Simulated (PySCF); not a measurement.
Gas-phase reaction: GeH₄ + F = GeH₃F + H

Energies from PySCF, thermal terms from the rigid-rotor harmonic-oscillator model, ideal gas at 1 bar. † marks an energy on the PBE0/def2-TZVP geometry and frequencies. CCSD(T) freezes the core. Open shells (unrestricted): F (multiplicity 2, electronic degeneracy 6), H (multiplicity 2); the rest are closed-shell singlets. Spin-orbit splitting is ignored; it lowers the true energy and changes the entropy of F. Ge: all electrons, no relativistic terms. CCSD(T) isn't extrapolated to the basis-set limit; its ΔH°(298 K) is -147.4 kJ in def2-SVP and -163.5 kJ in def2-TZVPP. The harmonic model lacks anharmonicity and excited electronic states, which grow with temperature; levels with a mode under 35 cm⁻¹ are left out.

ΔH° and ΔS° at 298 K: BLYP/def2-TZVP† -179 kJ, -11 J/K; CCSD(T)/def2-SVP† -147 kJ, -11 J/K; CCSD(T)/def2-TZVPP† -163 kJ, -11 J/K.

**Question.** With the heat capacities included, give log10 K (1 bar) at 600, 800, 1200, 1600, 1800 K from BLYP/def2-TZVP†, CCSD(T)/def2-SVP†, CCSD(T)/def2-TZVPP†.

**Answer.** 
```
T (K)  BLYP/def2-TZVP†  CCSD(T)/def2-SVP†  CCSD(T)/def2-TZVPP†
-----  ---------------  -----------------  -------------------
600               15.0               12.3                 13.7
800               11.2                9.2                 10.2
1200               7.4                6.1                  6.8
1600               5.5                4.5                  5.1
1800               4.9                4.0                  4.5
```
